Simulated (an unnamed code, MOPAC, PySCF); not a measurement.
Isomers of C3H6OSi: 1 is C1=CO[SiH2]C1, 2 is C=C1C[SiH2]O1; one conformer of each (the lowest of an xTB search), B3LYP-D3(BJ)/def2-TZVP minima.
Isomer 1 (charge 0, multiplicity 1, Z-matrix in Å and degrees):
```
C
H 1 1.0930
H 1 1.0930 2 106.87
C 1 1.5168 2 112.03 3 123.06
C 4 1.3321 1 115.84 2 119.96
O 5 1.3778 4 119.22 1 0.01
H 4 1.0809 5 121.75 6 -179.99
H 5 1.0811 4 126.63 7 -0.02
Si 6 1.6887 5 109.01 8 -179.99
H 9 1.4794 6 109.79 5 120.01
H 9 1.4794 10 109.15 6 -120.39
```
Isomer 2 (charge 0, multiplicity 1):
```xyz
11

C      1.9714    -0.0656     0.0730
C      0.6561    -0.1242    -0.0568
C     -0.4681     0.7184     0.5417
Si    -1.5422    -0.4544    -0.4595
O     -0.0129    -1.0645    -0.8465
H      2.6138    -0.7655    -0.4426
H      2.4188     0.6898     0.7018
H     -0.5281     0.6604     1.6273
H     -0.4396     1.7642     0.2398
H     -2.3951    -1.4295     0.2546
H     -2.2740     0.0709    -1.6329
```

No zero-point or thermal terms.

Rows in 6-31G* carry no dispersion term and start afresh at each structure (6-31G* with six Cartesian d functions). The state that PM7 reach isn't checked; PM7 holds dispersion and hydrogen-bond terms.

Programs: the unnamed code with Gaussian orbitals; MOPAC for PM7 (differences of heats of formation); PySCF for 6-31G* rows.

One of these levels gives 66.3 kJ/mol for the electronic energy of isomer 2 less that of isomer 1. Which?
(A) HF/cc-pV(D+d)Z
(B) PM7
(C) BP86/6-31G*

A, HF/cc-pV(D+d)Z. The others give 43.4 (PM7), 55.6 (BP86/6-31G*)
